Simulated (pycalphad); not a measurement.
CALPHAD calculation (pycalphad, COST 507 light-alloy database (1999)), 1 atm. No gas phase is included, though pure Al would boil below 2627 °C. The data set is of 1999 and partly superseded. Amounts are mole fractions of atoms.

**Question.** Give the equilibrium state of Al-92.7Ta (at.%) at 2627 °C.

**Answer.** bcc, fraction 0.721, with 97.3 Ta at.%; liquid, fraction 0.279, with 80.7 Ta at.%.

**Question.** Give the equilibrium state of Al-92.7Ta (at.%) at 1177 °C.

**Answer.** bcc, fraction 0.846, with 96.3 Ta at.%; SIGMA, fraction 0.154, with 73.1 Ta at.%.

Database names, with the compositions (at.%) that they take in these runs: SIGMA: Ta 73 Al 27.
